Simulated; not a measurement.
A self-consistent single point of Cs2SnBr4 (P1, 7 atoms in the cell) with the unnamed code.

Method: LDA (PW92), default PAW files made with PBE (plane waves; the unnamed code).

The change in words: lattice scaled by 0.97; basis.ecutwfc: 420 eV → 250 eV. Reference geometry:
```
Cs2SnBr4
1.0
   -2.79384     2.79384     9.78786
    2.79384    -2.79384     9.78786
    2.79384     2.79384    -9.78786
Sn Cs Br
1 2 4
Cartesian
 -0.00413   0.02158   0.00557
 -0.02728  -0.01186   7.06985
  0.00503   0.01808  12.52015
  0.01632   2.73194  -0.03072
  2.80396   0.01020   0.02428
 -0.00586   0.03130   3.54605
  0.00580  -0.00741  16.01626
```

Reference input (self-consistent single point, DFT, LDA (PW92), plane waves, default PAW files made with PBE): basis.ecutwfc = 420 eV; kpoints.mp_grid.grid = 3 3 4; hamiltonian.xc = lda; hamiltonian.pseudopotentials = {kind: paw} (the program's default PAW files); scf.occupations.method = gaussian; scf.occupations.width = 0.1 eV. This run's input differs from it in these lines:

Input for the unnamed code:
```diff
@@ -2,5 +2,5 @@
   lattice:
-    - [-2.793840, 2.793840, 9.787859]
-    - [2.793840, -2.793840, 9.787859]
-    - [2.793840, 2.793840, -9.787859]
+    - [-2.710025, 2.710025, 9.494223]
+    - [2.710025, -2.710025, 9.494223]
+    - [2.710025, 2.710025, -9.494223]
   atoms:
@@ -14,3 +14,3 @@
 basis:
-  ecutwfc: 420.0
+  ecutwfc: 250.0
 kpoints:
```

Log, with long lists cut:

```
SCF iter   1: F=—  HF=-27672.161889 eV  |F-HF|=—  |Δ(HF+E_count)|=         —  Δρ=6.00e-3  dr2=6.56e-2  ethr=1.77e-3  ⟨swp⟩=11.3  Hψ=4047  notcnv=0
all-band conjugate gradients solve this SCF's bands
preconditioner: auto → Resta (q_TF=auto, 2.112 Å⁻¹)
SCF iter   2: F=—  HF=-27672.134663 eV  |F-HF|=—  |Δ(HF+E_count)|=   2.72e-2  Δρ=2.43e-3  dr2=1.20e-2  ethr=1.09e-4  ⟨swp⟩=2.0  Hψ=1470  notcnv=0  defer=5
   [... lines left out ...]
SCF iter   4: F=—  HF=-27672.131508 eV  |F-HF|=—  |Δ(HF+E_count)|=   1.02e-4  Δρ=1.17e-4  dr2=9.59e-5  ethr=1.99e-6  ⟨swp⟩=2.2  Hψ=1078  notcnv=0  defer=5
SCF iter   5: F=—  HF=-27672.131504 eV  |F-HF|=—  |Δ(HF+E_count)|=   3.52e-6  Δρ=3.96e-5  dr2=7.29e-6  ethr=1.60e-7  ⟨swp⟩=2.0  Hψ=1080  notcnv=0  defer=12
SCF iter   6: F=—  HF=-27672.131508 eV  |F-HF|=—  |Δ(HF+E_count)|=   3.55e-6  Δρ=9.10e-6  dr2=4.07e-7  ethr=1.21e-8  ⟨swp⟩=2.2  Hψ=1101  notcnv=0  defer=14
SCF iter   7: F=-27672.131508 eV  HF=-27672.131508 eV  |F-HF|=1.70e-8  |Δ(HF+E_count)|=   2.14e-7  Δρ=2.53e-6  dr2=3.31e-8  ethr=1.67e-10  ⟨swp⟩=13.6  Hψ=3770  notcnv=0
SCF 1 converged in 7 iterations: F = -27672.131508 eV  dr2 = 3.31e-8
Free energy (F): -27672.131508 eV
Internal energy: -27672.131505 eV  (E = F + TS)
E sigma→0 (E₀):  -27672.131506 eV
Entropy (-TS):   -0.000003 eV (-0.000 meV/atom)
Fermi energy:    4.429231 eV
--- Forces (eV/Å), atoms counted from 1 ---
  atom   1  Sn     0.04745533    -0.32546500     0.03072929
  atom   2  Cs     0.01492512     0.00916619    -0.21913858
  atom   3  Cs    -0.00016819    -0.00410077     0.18327097
  atom   4  Br    -0.00871379     0.31692908    -0.00558514
  atom   5  Br    -0.05309749     0.00176265    -0.00180002
  atom   6  Br     0.00075653    -0.00558544    -0.85435448
  atom   7  Br    -0.00148412     0.00757746     0.86674744
--- Stress (GPa, compression-positive) ---
        1.443230      -0.009047      -0.013432
       -0.009047       1.550835      -0.036177
       -0.013432      -0.036177      -3.030204
  P = ⅓ Tr σ = -0.0120 GPa (-0.120 kbar)
  The stress holds the Pulay correction. Without it, at fixed plane waves, as pw.x and ABINIT print it: P = -5.2552 GPa
```

The run converged in 7 iterations. Against the reference run the free energy rises by 177 meV/atom, the pressure goes from -1.60 to -0.01 GPa, the largest force goes from 0.811 to 0.867 eV/Å and the gap on the mesh goes from 0.964 to 0.528 eV.

The starting cell was generated: these elements placed on a structure prototype, without a prior relaxation; it need not be a known phase or ordering of this composition. Its atoms were displaced at random. For this run, on top of that: lattice scaled by 0.97. The unnamed code's pressure includes its estimate of the finite-basis (Pulay) stress. Without the estimate this run gives -5.26 GPa. The cutoff lies below the one recommended for these files.
